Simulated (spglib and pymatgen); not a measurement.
ReO2F3 in P2₁/c

Space group P2₁/c (No. 14); a = 5.4597 Å, b = 4.8940 Å, c = 12.5596 Å, α = 90.00°, β = 98.96°, γ = 90.00°

| atom | site | symmetry | x | y | z |
|---|---|---|---|---|---|
| Re | 4e | 1 | 0.3196 | 0.2876 | 0.1333 |
| O | 4e | 1 | 0.1583 | 0.5761 | 0.0969 |
| O | 4e | 1 | 0.2556 | 0.0917 | 0.0217 |
| F | 4e | 1 | 0.1003 | 0.1349 | 0.2147 |
| F | 4e | 1 | 0.4570 | 0.4728 | 0.2853 |
| F | 4e | 1 | 0.6308 | 0.4046 | 0.1092 |

Do the factor-group analysis of the Γ-point phonons.

Point group 2/m, 24 atoms in the primitive cell, 72 modes. Γ = 18Ag + 18Bg + 18Au + 18Bu. Acoustic: Au + 2Bu. IR active: 17Au + 16Bu. Raman active: 18Ag + 18Bg. Silent: none. (Labels as in phonopy's character tables, standard setting.)

Coordinates from mp-556419 of the Materials Project (computed, not measured). By spglib and pymatgen, symprec 0.01 Å.
